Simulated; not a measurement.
# armchair graphene nanoribbon (N = 4, H edges): bands by functional and under strain, part 2 of 2

Wanted: the relaxed geometry and the bands of the armchair graphene nanoribbon (N = 4, H edges).

DFT PBE, plane waves, PAW; relaxation of a wire's period (the session's first sound run).

So far, band gap (eV): step 3 (the perfect wire, PBE) 2.46; step 4 (another level of theory, level LDA, cutoff 420 eV, LDA PBE) 2.44; step 5 (another level of theory, level PBEsol, cutoff 420 eV, PBEsol PBE) 2.45; step 6 (another level of theory, level r2SCAN, cutoff 500 eV, r2SCAN PBE) 2.63.

**8. Strain along the wire, period over the relaxed period 1.1, k-mesh 1×1×13 (continued)**

Electronic bands along the path, in eV, zero at the Fermi level:

| point | band 15 | band 16 | band 17 | band 18 | band 19 | band 20 | band 21 | band 22 |
| --- | --- | --- | --- | --- | --- | --- | --- | --- |
| Γ | -3.83 | -3.35 | -2.03 | -0.86 | 0.86 | 1.28 | 2.92 | 3.57 |
| halfway | -3.80 | -3.67 | -3.00 | -1.58 | 1.51 | 2.65 | 3.30 | 3.90 |
| Z | -4.69 | -4.69 | -2.66 | -2.66 | 2.65 | 2.65 | 4.48 | 4.48 |

The gap is 1.72 eV, against 2.46 eV under PBE at the relaxed period.

**9. Strain along the wire, period over the relaxed period 1.06, k-mesh 1×1×14**

The period is set to 1.06 times the relaxed one and the atoms relax within it: strain changes bond lengths and angles, which shifts the bands against each other. Against the first PBE run of this kind, the mesh along the wire has 14 points against 19.

The cell differs from the one that the last finished run ended in (c 4.756 → 4.583 Å).

Contents of input.yaml:

```yaml
crystal:
  lattice:
    - [12.543, 0.0, 0.0]
    - [0.0, 7.0, 0.0]
    - [0.0, 0.0, 4.5833567272]
  atoms:
    - { symbol: C, position: [0.354757898, 0.5, 0.008257472] }
    - { symbol: C, position: [0.548978842, 0.5, 0.999325095] }
    - { symbol: C, position: [0.354757898, 0.5, 0.325075861] }
    - { symbol: C, position: [0.548978842, 0.5, 0.334008238] }
    - { symbol: H, position: [0.721727157, 0.5, 0.389700584] }
    - { symbol: H, position: [0.27823797, 0.5, 0.44363275] }
    - { symbol: C, position: [0.450986285, 0.5, 0.499325095] }
    - { symbol: C, position: [0.645207229, 0.5, 0.508257472] }
    - { symbol: C, position: [0.450986285, 0.5, 0.834008238] }
    - { symbol: C, position: [0.645207229, 0.5, 0.825075861] }
    - { symbol: H, position: [0.27823797, 0.5, 0.889700584] }
    - { symbol: H, position: [0.721727157, 0.5, 0.94363275] }
kpoints:
  mp_grid: { grid: [1, 1, 14] }
  band_path: { path: ["Γ", Z], npoints: 50 }
scf:
  occupations: { method: fermi_dirac, width: 0.05 }
hamiltonian:
  xc: pbe
relax:
  max_steps: 40
  f_tol: 0.02
output:
  stress: true
```

On the command line:

```console
dft run input.yaml --threads 8 --pin off --max-ram 16384MiB --backend cpu --events-out ev --progress --plain --runs-dir out
```

Run time: 5.3 s. Hardware: 8 threads of Arm Neoverse V1, shared host; peak memory 0.92 GiB.

The steps of the relaxation:

| step | energy less that of the first step (eV) | largest force component (eV/Å) |
| --- | --- | --- |
| 1 | 0.0000 | 1.4457 |
| 2 | -0.1754 | 0.5249 |
| 3 | -0.1928 | 0.0421 |
| 4 | -0.1929 | 0.0164 |

The run keeps the 8 symmetry operations that it works with, so distortions that break them were not tested.

The atoms that moved most (Å):

| atom | dx | dy | dz | length |
| --- | --- | --- | --- | --- |
| H6 | 0.011 | 0.000 | -0.089 | 0.090 |
| H12 | -0.011 | 0.000 | -0.089 | 0.090 |
| H11 | 0.011 | 0.000 | 0.089 | 0.090 |
| H5 | -0.011 | 0.000 | 0.089 | 0.090 |
| C1 | 0.031 | 0.000 | 0.027 | 0.041 |
| C8 | -0.031 | 0.000 | 0.027 | 0.041 |
| C10 | -0.031 | 0.000 | -0.027 | 0.041 |
| C3 | 0.031 | 0.000 | -0.027 | 0.041 |

Final coordinates:

```xyz
12
Lattice="12.5430 0.0000 0.0000 0.0000 7.0000 0.0000 0.0000 0.0000 4.5834" Properties=species:S:1:pos:R:3
C     4.4806    3.5000    0.0647
C     6.8845    3.5000    4.5818
C     4.4806    3.5000    1.4631
C     6.8845    3.5000    1.5293
H     9.0417    3.5000    1.8756
H     3.5008    3.5000    1.9439
C     5.6581    3.5000    2.2902
C     8.0619    3.5000    2.3564
C     5.6581    3.5000    3.8210
C     8.0619    3.5000    3.7548
H     3.5008    3.5000    4.1673
H     9.0417    3.5000    4.2356
```

Numbers from this step:

| Item | Value |
| --- | --- |
| band gap | 2.040 eV |

The gap is 2.04 eV, against 2.46 eV under PBE at the relaxed period.

**10. A repeat with changed settings**

This step: DFT LDA, plane waves, PAW; bands of a perfect wire at the PBE geometry; changed: basis.ecutwfc = "400 K", scf.max_iter = 50.

The input of the band run (LDA) is made doubtful on purpose.

input.yaml: that of step 9 with these lines changed.

```diff
@@ -4,3 +4,3 @@
     - [0.0, 7.0, 0.0]
-    - [0.0, 0.0, 4.5833567272]
+    - [0.0, 0.0, 4.3239214408]
   atoms:
@@ -23,8 +23,6 @@
   occupations: { method: fermi_dirac, width: 0.05 }
+  max_iter: 50
 hamiltonian:
-  xc: pbe
-relax:
-  max_steps: 40
-  f_tol: 0.02
-output:
-  stress: true
+  xc: lda
+basis:
+  ecutwfc: "400 K"
```

It took 0.05 s on 8 threads; peak memory 0.07 GiB.

The run ended with an error.

The program's message: “Error: inconsistent input (basis.ecutwfc, kpoints): the smallest per-k basis holds n_pw = 0 plane waves (k-point 1, counted from 0 among those solved) but the deck needs at least 19 band(s) per channe …”

The change that led to it: basis.ecutwfc = "400 K".

**11. The same system on other settings: scf.algorithm = "density_mixing"**

This step: DFT LDA, plane waves, PAW; bands of a perfect wire at the PBE geometry; changed: scf.algorithm = "density_mixing".

The atoms of the band run (LDA) are kept and the input is varied, to see whether the result depends on it.

input.yaml: that of step 10 with these lines changed.

```diff
@@ -23,6 +23,4 @@
   occupations: { method: fermi_dirac, width: 0.05 }
-  max_iter: 50
+  algorithm: density_mixing
 hamiltonian:
   xc: lda
-basis:
-  ecutwfc: "400 K"
```

Elapsed: 3.2 s, on 8 threads; peak memory 0.83 GiB; 23 s of CPU time.

This step gave:

```
band gap : 2.443 eV
```

It took 3.2 s against 3.1 s for the run it varies.

The band gap stays within 0.2 % plus 0.001 of the run it varies.

Against step 4 (now other mixing), the band gap stays at 2.44 eV and the free energy stays within 0.05 meV an atom.

**12. What came out**

```yaml
cell_length_pbe: 4.324 Å
conductance_pbe: 4.7e-21 G₀
gap_pbe: 2.46 eV
gap_lda: 2.44 eV
gap_pbesol: 2.45 eV
gap_r2scan: 2.63 eV
gap_period_scaled_by_1p1: 1.72 eV
gap_period_scaled_by_1p06: 2.04 eV
```

In words: Under PBE the cell's length is 4.32 Å, and a gap of 2.46 eV makes it a semiconductor. At the relaxed period the wire is gapped under every functional, from 2.44 eV (LDA) to 2.63 eV (r2SCAN). Weak screening in one dimension makes quasiparticle gaps larger than the semilocal gaps, as a rule. Strain matters: under PBE the gap goes from 2.46 eV to 2.04 eV at 1.06 times the period and 1.72 eV at 1.1 times the period. Transport is coherent and elastic here: the atoms are frozen, so scattering by vibrations plays no part.

[Logs are printed without paths, hosts, clocks, repeated set-up lines and the standing remarks that a program may print on its own settings, such as how far it seeks lower states.]

[Hosts, paths, dates, database ids (printed as entryN), source tags and the programs' standing remarks are cut or masked in the printed files.]
